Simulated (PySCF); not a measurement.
C₄H₁₁Ge, charge +1, singlet, geometry from GFN2-xTB (a state made from the parent by changing its charge), with bond 11-3 at 2.0 times its length. Base run: M062X/STO-3G run with PySCF.

Geometry (Å):
```xyz
16

C     -1.0270     1.1169    -1.2712
C     -0.8589    -0.0906    -0.3667
C     -0.8280    -1.3923    -1.1406
C     -1.8136    -0.0874     0.8075
Ge     1.1011     0.1086     0.4825
H     -2.0015     1.0533    -1.7553
H     -0.9950     2.0510    -0.7091
H     -0.2692     1.1410    -2.0561
H     -0.7137    -2.2529    -0.4808
H     -1.7688    -1.5054    -1.6784
H      0.7762    -1.4032    -2.6258
H     -1.6682    -0.9578     1.4487
H     -1.7117     0.8216     1.4052
H     -2.8362    -0.1175     0.4328
H      1.4796     0.6855     1.8836
H      2.4420    -0.2745    -0.2195
```
Charge +1, spin multiplicity 1.
All else is at PySCF's defaults.
Base energy -2209.68826 Eh.

Each row names what was changed in the base input (with any setting that the change needs).

```
change                                                                            ΔE vs base (µEh)  SCF cycles        outcome
--------------------------------------------------------------------------------  ----------------  ----------  -------------
base                                                                                           0.0          14      converged
diis = off; damp = 0.6 (with mf.diis_start_cycle = 200; with mf.max_cycle = 150)               0.0          36      converged
diis_space = 20                                                                                0.0          14      converged
conv_tol = 1e-7                                                                                0.0          11      converged
diis_space = 12                                                                                0.0          14      converged
diis_space = 2                                                                                 0.0          24      converged
conv_tol_grad = 1e-3                                                                           0.0          14      converged
DIIS = EDIIS                                                                                     -          50  not converged
init_guess = sap                                                                               0.0          17      converged
conv_tol = 1e-6                                                                                0.0          11      converged
solver = newton; init_guess = 1e                                                               0.0           -      converged
DIIS = ADIIS                                                                                   0.0          23      converged
level_shift = 0.3 (with mf.max_cycle = 100)                                                    0.0          20      converged
```
